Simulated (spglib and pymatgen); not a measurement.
Space group Pbca (No. 61); a = 5.600 Å, b = 5.683 Å, c = 11.233 Å, α = β = γ = 90.00°

| atom | site | symmetry | x | y | z |
|---|---|---|---|---|---|
| Co | 8c | 1 | 0.0137 | 0.1792 | 0.3800 |
| P | 8c | 1 | 0.3716 | 0.3207 | 0.4357 |
| Se | 8c | 1 | 0.1187 | 0.0696 | 0.1769 |

Question: Describe the stacking of atomic layers parallel to (001) and the surface mesh of an ideal cut.

Answer: Surface mesh 5.600 Å × 5.683 Å, angle 90.0°, area 31.83 Å². The stacking repeats (up to a lateral shift) every 11.233 Å. Layers (atoms within 0.1 Å grouped), per mesh:

```csv
layer,height (Å),atoms,gap to next (Å)
1,0.00,Se2,0.64
2,0.64,Co2,0.63
3,1.26,P2,1.44
4,2.71,P2,0.63
5,3.33,Co2,0.64
6,3.97,Se2,1.64
7,5.62,Se2,0.64
8,6.25,Co2,0.63
9,6.88,P2,1.44
10,8.33,P2,0.63
11,8.95,Co2,0.64
12,9.59,Se2,1.64
```

The structure is the DFT-relaxed one (GGA, GGA+U or r2SCAN) of Materials Project entry mp-10368. (spglib and pymatgen; tolerance 0.01 Å.)
